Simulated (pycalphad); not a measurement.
CALPHAD calculation (pycalphad, COST 507 light-alloy database (1999)), 1 atm. The data set is of 1999 and partly superseded. Amounts are mole fractions of atoms.

### Question
Give the equilibrium state of Zn-23.54Sn (wt.%) at 625 K.

### Answer
```
T = 625.00 K, P = 101325 Pa, N = 1 mol of atoms
G = -31179 J/mol, H = 12726 J/mol, S = 70.25 J/(mol K)  (SER reference)
chemical potentials (J/mol): Zn -29595, Sn -40524
phase             fraction      x(Zn)      x(Sn)
HCP_ZN              0.6496     0.9980     0.0020
LIQUID              0.3504     0.5900     0.4100
```

### Question
Give the equilibrium state of Zn-23.54Sn (wt.%) at 325 K.

### Answer
```
T = 325.00 K, P = 101325 Pa, N = 1 mol of atoms
G = -14011 J/mol, H = 694 J/mol, S = 45.25 J/(mol K)  (SER reference)
chemical potentials (J/mol): Zn -13560, Sn -16670
phase             fraction      x(Zn)      x(Sn)
HCP_ZN              0.8547     1.0000   6.46e-06
BCT_A5              0.1453     0.0019     0.9981
```

HCP_ZN is hcp (Zn); BCT_A5 is bct (Sn).
